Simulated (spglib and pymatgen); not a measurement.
Space group Fm-3m (No. 225); a = b = c = 7.322 Å, α = β = γ = 90.00°

| atom | site | symmetry | x | y | z |
|---|---|---|---|---|---|
| Cs | 4a | m-3m | 0.0000 | 0.0000 | 0.0000 |
| Br | 4b | m-3m | 0.5000 | 0.5000 | 0.5000 |

Problem. What layers does a cut along (110) meet, and what is the surface unit cell?

Solution. Surface mesh 5.177 Å × 7.322 Å, angle 90.0°, area 37.91 Å². The stacking repeats (up to a lateral shift) every 2.589 Å. Layers (atoms within 0.1 Å grouped), per mesh:

```csv
layer,height (Å),atoms,formal charge,gap to next (Å)
1,0.00,Br Cs,0,2.59
```

With formal charges Cs +1, Br -1: every layer is neutral, Tasker type I (non-polar).

Coordinates from mp-571222 of the Materials Project (computed, not measured). (spglib and pymatgen; tolerance 0.01 Å.)
